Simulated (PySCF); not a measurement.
Gas-phase reaction: Ti(NH2)4 + 3 HCl = TiCl3NH2 + 3 NH3

Energies from PySCF, thermal terms from the rigid-rotor harmonic-oscillator model, ideal gas at 1 bar. † marks an energy on the PBE0/def2-TZVP geometry and frequencies; other levels use their own. MP2 and CCSD(T) freeze the core. 6-31G* has spherical d functions here. All species are closed-shell singlets. B3LYP is the form with VWN-RPA correlation. Ti(NH2)4, TiCl3NH2: computed as isolated molecules; such fragments, hydroxides, amides, oligomers or adducts are transient or little studied in the gas. MP2 isn't extrapolated to the basis-set limit. CCSD(T) isn't extrapolated to the basis-set limit. Warning, large T1 diagnostic: Ti(NH2)4, TiCl3NH2 (CCSD(T)/def2-SVP†).

```tsv
level	ΔH°(298 K), kJ
B3LYP/6-31G*	-239
B3LYP/def2-TZVP†	-247
BLYP/def2-TZVP†	-246
CCSD(T)/def2-SVP†	-241
HF/def2-TZVP†	-244
M06-2X/def2-TZVP†	?
MP2/def2-SVP†	?
MP2/def2-TZVPP†	?
PBE/def2-SVP	-249
PBE/def2-TZVP†	?
ωB97X-V/def2-TZVP†	-236
```

Problem. Complete the blanks.

Solution. 
- M06-2X/def2-TZVP†, ΔH°(298 K), kJ: -233
- MP2/def2-SVP†, ΔH°(298 K), kJ: -261
- MP2/def2-TZVPP†, ΔH°(298 K), kJ: -260
- PBE/def2-TZVP†, ΔH°(298 K), kJ: -250
